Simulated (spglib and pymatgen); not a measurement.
**LiPd3 in Pm-3m**

```cif
data_LiPd3
_chemical_formula_sum 'Li1 Pd3'
_space_group_name_H-M_alt 'Pm-3m'
_space_group_IT_number 221
_space_group_name_Hall '-P 4 2 3'
_cell_length_a 3.85000
_cell_length_b 3.85000
_cell_length_c 3.85000
_cell_angle_alpha 90.000
_cell_angle_beta 90.000
_cell_angle_gamma 90.000
loop_
_atom_site_label
_atom_site_type_symbol
_atom_site_symmetry_multiplicity
_atom_site_Wyckoff_symbol
_atom_site_fract_x
_atom_site_fract_y
_atom_site_fract_z
_atom_site_occupancy
Li1 Li 1 a 0.00000 0.00000 0.00000 1
Pd1 Pd 3 c 0.00000 0.50000 0.50000 1
```

**Question.** Do the factor-group analysis of the Γ-point phonons.

**Answer.** Point group m-3m, 4 atoms in the primitive cell, 12 modes. Γ = 3T1u + T2u. Acoustic: T1u. IR active: 2T1u. Raman active: none. Silent: T2u. (Labels as in phonopy's character tables, standard setting.)

The structure is the DFT-relaxed one (GGA, GGA+U or r2SCAN) of Materials Project entry mp-861936. By spglib and pymatgen, symprec 0.01 Å.
